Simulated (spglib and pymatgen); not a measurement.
**NbBi2O5F: a form to analyse**

An unreduced description of a crystal follows.

```cif
data_Bi8F4Nb4O20
_chemical_formula_sum 'Bi8 F4 Nb4 O20'
_space_group_name_H-M_alt 'P 1'
_space_group_IT_number 1
_cell_length_a 16.98144
_cell_length_b 5.47478
_cell_length_c 7.73709
_cell_angle_alpha 135.040
_cell_angle_beta 90.000
_cell_angle_gamma 90.000
loop_
_space_group_symop_operation_xyz
  'x, y, z'
loop_
_atom_site_label
_atom_site_type_symbol
_atom_site_fract_x
_atom_site_fract_y
_atom_site_fract_z
_atom_site_occupancy
Bi1 Bi 0.53930 0.01262 0.98841 1
Bi2 Bi 0.19050 0.98282 0.98931 1
Bi3 Bi 0.69030 0.51262 0.98841 1
Bi4 Bi 0.03910 0.53282 0.48931 1
Bi5 Bi 0.19050 0.03282 0.48931 1
Bi6 Bi 0.53930 0.00122 0.48841 1
Bi7 Bi 0.69030 0.50122 0.48841 1
Bi8 Bi 0.03910 0.48282 0.98931 1
F1 F 0.73750 0.92522 0.95791 1
F2 F 0.73750 0.02762 0.45791 1
F3 F 0.49210 0.42522 0.95791 1
F4 F 0.49210 0.52762 0.45791 1
Nb1 Nb 0.86800 0.99902 0.96901 1
Nb2 Nb 0.86800 0.97602 0.46901 1
Nb3 Nb 0.36160 0.49902 0.96901 1
Nb4 Nb 0.36160 0.47602 0.46901 1
O1 O 0.39380 0.37272 0.65331 1
O2 O 0.86770 0.46982 0.74271 1
O3 O 0.11700 0.49242 0.22711 1
O4 O 0.97750 0.03102 0.94071 1
O5 O 0.86770 0.05262 0.24271 1
O6 O 0.83580 0.87272 0.65331 1
O7 O 0.83580 0.47092 0.15331 1
O8 O 0.61160 0.49762 0.72751 1
O9 O 0.25210 0.53102 0.94071 1
O10 O 0.11700 0.99882 0.72711 1
O11 O 0.61800 0.99762 0.72751 1
O12 O 0.11260 0.49882 0.72711 1
O13 O 0.25210 0.38742 0.44071 1
O14 O 0.39380 0.97092 0.15331 1
O15 O 0.61800 0.49442 0.22751 1
O16 O 0.36190 0.55262 0.24271 1
O17 O 0.61160 0.99442 0.22751 1
O18 O 0.11260 0.99242 0.22711 1
O19 O 0.36190 0.96982 0.74271 1
O20 O 0.97750 0.88742 0.44071 1
```

**Question.** Find the space group, the conventional cell and the occupied Wyckoff positions.

**Answer.** Orthorhombic, point group mm2, Pearson symbol oP36; the primitive cell holds 36 atoms. Sites, in one of the equivalent choices of origin:

Space group Pca2₁ (No. 29); a = 5.4748 Å, b = 16.9814 Å, c = 5.4671 Å, α = β = γ = 90.00°

```tsv
atom	site	symmetry	x	y	z
Nb	4a	1	0.0115	0.2468	0.0110
Bi	4a	1	0.4943	0.5755	0.4916
Bi	4a	1	0.0250	0.0757	0.4907
O	4a	1	0.0718	0.1373	0.0393
O	4a	1	0.7532	0.0022	0.2529
O	4a	1	0.2516	0.4968	0.2525
O	4a	1	0.7086	0.2471	0.2373
O	4a	1	0.2009	0.2790	0.3267
F	4a	1	0.4488	0.6227	0.0221
```

Structure: Materials Project mp-1198057, relaxed with DFT. (spglib and pymatgen; tolerance 0.01 Å.)
